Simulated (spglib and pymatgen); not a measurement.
## EuCuSb in P6₃/mmc

Space group P6₃/mmc (No. 194); a = b = 4.4738 Å, c = 8.5702 Å, α = β = 90.00°, γ = 120.00°

```
atom  site  symmetry       x       y       z
----  ----  --------  ------  ------  ------
Eu      2a      -3m.  0.0000  0.0000  0.0000
Cu      2d      -6m2  0.6667  0.3333  0.2500
Sb      2c      -6m2  0.3333  0.6667  0.2500
```

Q: How many optical modes are there at Γ, of which symmetry, and which show in IR and Raman spectra?

A: Point group 6/mmm, 6 atoms in the primitive cell, 18 modes. Γ = 2B1g + 2E2g + 3A2u + B2u + 3E1u + E2u. Acoustic: A2u + E1u. IR active: 2A2u + 2E1u. Raman active: 2E2g. Silent: 2B1g + B2u + E2u. (Labels as in phonopy's character tables, standard setting.)

Structure: Materials Project mp-22292, relaxed with DFT. By spglib and pymatgen, symprec 0.01 Å.
